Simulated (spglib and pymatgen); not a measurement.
Space group P-1 (No. 2); a = 4.8467 Å, b = 7.0369 Å, c = 8.4824 Å, α = 67.97°, β = 75.66°, γ = 72.09°

```csv
atom,site,symmetry,x,y,z
Cu,2i,1,0.0359,0.1691,0.5592
Cu,1a,-1,0.0000,0.0000,0.0000
P,2i,1,0.3768,0.4869,0.2972
P,2i,1,0.3505,0.1576,0.1839
O,2i,1,0.3076,0.3311,0.4809
O,2i,1,0.1835,0.0524,0.3710
O,2i,1,0.6971,0.4788,0.2668
O,2i,1,0.2964,0.4016,0.1645
O,2i,1,0.2173,0.1573,0.0412
O,2i,1,0.1739,0.7133,0.2662
O,2i,1,0.6795,0.0554,0.1850
```

Question: Generate every atomic position in the conventional cell.

Answer: 21 atoms, in fractional coordinates:

```
atom       x       y       z
----  ------  ------  ------
Cu    0.0359  0.1691  0.5592
Cu    0.9641  0.8309  0.4408
Cu    0.0000  0.0000  0.0000
P     0.3768  0.4869  0.2972
P     0.6232  0.5131  0.7028
P     0.3505  0.1576  0.1839
P     0.6495  0.8424  0.8161
O     0.3076  0.3311  0.4809
O     0.6924  0.6689  0.5191
O     0.1835  0.0524  0.3710
O     0.8165  0.9476  0.6290
O     0.3029  0.5212  0.7332
O     0.6971  0.4788  0.2668
O     0.2964  0.4016  0.1645
O     0.7036  0.5984  0.8355
O     0.2173  0.1573  0.0412
O     0.7827  0.8427  0.9588
O     0.1739  0.7133  0.2662
O     0.8261  0.2867  0.7338
O     0.3205  0.9446  0.8150
O     0.6795  0.0554  0.1850
```

The structure is the DFT-relaxed one (GGA, GGA+U or r2SCAN) of Materials Project entry mp-1190666. (spglib and pymatgen; tolerance 0.01 Å.)
